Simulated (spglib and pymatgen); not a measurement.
```cif
data_Ga6Ti2
_chemical_formula_sum 'Ti2 Ga6'
_space_group_name_H-M_alt 'I4/mmm'
_space_group_IT_number 139
_space_group_name_Hall '-I 4 2'
_cell_length_a 3.76086
_cell_length_b 3.76086
_cell_length_c 8.73687
_cell_angle_alpha 90.000
_cell_angle_beta 90.000
_cell_angle_gamma 90.000
loop_
_atom_site_label
_atom_site_type_symbol
_atom_site_symmetry_multiplicity
_atom_site_Wyckoff_symbol
_atom_site_fract_x
_atom_site_fract_y
_atom_site_fract_z
_atom_site_occupancy
Ti1 Ti 2 a 0.00000 0.00000 0.00000 1
Ga1 Ga 4 d 0.00000 0.50000 0.25000 1
Ga2 Ga 2 b 0.00000 0.00000 0.50000 1
```

Question: Describe the stacking of atomic layers parallel to (110) and the surface mesh of an ideal cut.

Answer: Surface mesh 5.114 Å × 5.114 Å, angle 117.3°, area 23.23 Å². The stacking repeats (up to a lateral shift) every 2.659 Å. Layers (atoms within 0.1 Å grouped), per mesh:

```json
[
 {"layer": "1", "height (Å)": "0.00", "atoms": "Ga2", "gap to next (Å)": "1.33"},
 {"layer": "2", "height (Å)": "1.33", "atoms": "Ga Ti", "gap to next (Å)": "1.33"}
]
```

Coordinates from mp-2731 of the Materials Project (computed, not measured). (spglib and pymatgen; tolerance 0.01 Å.)
